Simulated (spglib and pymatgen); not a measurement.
**FeCl₃: a form to analyse**

```
CELL_PARAMETERS angstrom
      6.10039     0.00000     0.00000
     -3.05020     5.28309     0.00000
      0.00000     0.00000    17.93827
ATOMIC_POSITIONS crystal
  Fe 0.33333 0.66667 0.66669
  Fe 0.33333 0.66667 0.33331
  Fe 0.66667 0.33333 0.33314
  Fe 0.66667 0.33333 0.66686
  Fe 0.00000 0.00000 0.00000
  Fe 0.33333 0.66667 0.00000
  Cl 0.02656 0.33307 0.92392
  Cl 0.66693 0.69350 0.92392
  Cl 0.30650 0.97344 0.92392
  Cl 0.66693 0.97344 0.07608
  Cl 0.30650 0.33307 0.07608
  Cl 0.02656 0.69350 0.07608
  Cl 0.99980 0.35989 0.25703
  Cl 0.64011 0.63992 0.25703
  Cl 0.36008 0.00020 0.25703
  Cl 0.64011 0.00020 0.74297
  Cl 0.36008 0.35989 0.74297
  Cl 0.99980 0.63992 0.74297
  Cl 0.35822 0.35841 0.40904
  Cl 0.64159 0.99982 0.40904
  Cl 0.00018 0.64178 0.40904
  Cl 0.64159 0.64178 0.59096
  Cl 0.00018 0.35841 0.59096
  Cl 0.35822 0.99982 0.59096
```

### Question
Give the reciprocal lattice vectors (with 2π) and the volume of the Brillouin zone.

### Answer
rows in 1/Å:
```
1.0300  0.5947  0.0000
0.0000  1.1893  0.0000
0.0000  0.0000  0.3503
```

Zone volume 0.4291 Å⁻³.

### Question
Reduce the Γ-centred 6×6×2 Monkhorst–Pack mesh by symmetry and time reversal: how many points are left?

### Answer
14 of 72.

### Question
Give a standard band path and its points in this reciprocal basis.

### Answer
One answer among several that fit: the path of Hinuma et al. (seekpath, lattice type hP1): Γ–M, M–K, K–Γ, Γ–A, A–L, L–H, H–A, L–M, H–K, K–H_2.

| point | k1 | k2 | k3 |
|---|---|---|---|
| Γ | 0.0000 | 0.0000 | 0.0000 |
| M | 0.5000 | 0.0000 | 0.0000 |
| K | 0.3333 | 0.3333 | 0.0000 |
| A | 0.0000 | 0.0000 | 0.5000 |
| L | 0.5000 | 0.0000 | 0.5000 |
| H | 0.3333 | 0.3333 | 0.5000 |
| H_2 | 0.3333 | 0.3333 | -0.5000 |

The structure is the DFT-relaxed one (GGA, GGA+U or r2SCAN) of Materials Project entry mp-583463. Analysis: spglib and pymatgen, 0.01 Å.
